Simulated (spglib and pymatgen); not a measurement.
# NaEu(MoO4)2: a form to analyse

A powder of NaEu(MoO4)2 is tetragonal.

Simulated powder pattern, Fe Kα, λ = 1.93735 Å (kinematic, ideal powder, no thermal factors, no anomalous dispersion; the 18 strongest lines at most, above 1 %, up to 2θ = 90°):

| 2θ (°) | I/Imax (%) |
|---|---|
| 19.16 | 13 |
| 23.00 | 19 |
| 29.69 | 9.0 |
| 35.58 | 100 |
| 35.94 | 6.2 |
| 38.89 | 13 |
| 42.49 | 18 |
| 47.00 | 5.6 |
| 48.86 | 6.6 |
| 49.68 | 7.0 |
| 56.83 | 4.3 |
| 58.95 | 30 |
| 61.65 | 13 |
| 65.20 | 2.4 |
| 68.28 | 15 |
| 73.25 | 25 |
| 75.33 | 11 |
| 83.00 | 2.5 |

**Question.** Index the lines and give the lattice centring and cell parameters.

**Answer.** Centring I, a = 5.3470 Å, b = 5.3470 Å, c = 11.6389 Å, α = 90.00°, β = 90.00°, γ = 90.00°. Lines: 19.16° (002), 23.00° (101), 29.69° (110), 35.58° (112), 35.94° (103), 38.89° (004), 42.49° (200), 47.00° (202), 48.86° (211)+(121), 49.68° (114), 56.83° (213)+(123), 58.95° (204), 61.65° (220), 65.20° (222), 68.28° (116), 73.25° (312)+(132), 75.33° (224), 83.00° (314)+(134). The structure behind the pattern has space group I-4 (No. 82); the lines alone need not fix it.

Structure: Materials Project mp-1210114, relaxed with DFT. By spglib and pymatgen, symprec 0.01 Å.
